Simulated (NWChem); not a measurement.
Molecule: CH₆F₂Si₂; SMILES FC(F)[SiH2][SiH3]

```xyz
11

F     -0.5711     1.5360    -1.1125
C      0.2376     1.4395     0.0000
F     -0.5711     1.5360     1.1125
Si     1.0898    -0.2895     0.0000
Si    -0.5952    -1.9247     0.0000
H      0.8986     2.3155     0.0000
H      1.9541    -0.3742     1.2097
H      1.9541    -0.3742    -1.2097
H     -1.4472    -1.7853    -1.2101
H      0.0179    -3.2819     0.0000
H     -1.4472    -1.7853     1.2101
```
Atoms are numbered in this order, from 1.

Program: NWChem. Pople sets run with spherical d functions. All runs use the structure optimised with B3LYP/6-31G* (spherical d). Level r2SCAN/6-31G*: energy and gradient on several grids; changes count from the extra-fine grid, which is no exact limit either.

Question: Which is the coarsest grid (xfine; xcoarse; medium; fine; coarse) from which on the energy stays within 100 μHa and each gradient component within 200 μHa/bohr of xfine?

Answer: fine.
| grid | size of the energy change (μHa) | largest change of a gradient component (μHa/bohr) | time, medium = 1 (rough) |
|---|---|---|---|
| xcoarse | 3000 | 3000 | about 1 |
| coarse | 1000 | 400 | about 1 |
| medium | 500 | 90 | about 1 |
| fine | < 10 | < 30 | about 1 |
| xfine | < 10 | < 30 | 2 |
